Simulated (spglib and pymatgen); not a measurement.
TaV(Cu3S4)2: a form to analyse

```
TaV(Cu3S4)2
1.0
    7.76444     0.00000     0.00000
    0.00000     7.76444     0.00000
    0.00000     0.00000     5.49987
Ta V Cu S
1 1 6 8
Direct
  0.00000   0.00000   0.00000
  0.50000   0.50000   0.00000
  0.25383   0.74617   0.00000
  0.74617   0.74617   0.00000
  0.74617   0.25383   0.00000
  0.25383   0.25383   0.00000
  0.00000   0.00000   0.50000
  0.50000   0.50000   0.50000
  0.50000   0.26722   0.76586
  0.26722   0.50000   0.23414
  0.50000   0.73278   0.76586
  0.73278   0.50000   0.23414
  0.00000   0.75574   0.75665
  0.75574   0.00000   0.24335
  0.00000   0.24426   0.75665
  0.24426   0.00000   0.24335
```

Problem. Give the reciprocal lattice vectors (with 2π) and the volume of the Brillouin zone.

Solution. rows in 1/Å:
```
0.8092  0.0000  0.0000
0.0000  0.8092  0.0000
0.0000  0.0000  1.1424
```

Zone volume 0.7481 Å⁻³.

Problem. Reduce the Γ-centred 6×6×8 Monkhorst–Pack mesh by symmetry and time reversal: how many points are left?

Solution. 50 of 288.

The structure is the DFT-relaxed one (GGA, GGA+U or r2SCAN) of Materials Project entry mp-1217849. Analysis: spglib and pymatgen, 0.01 Å.
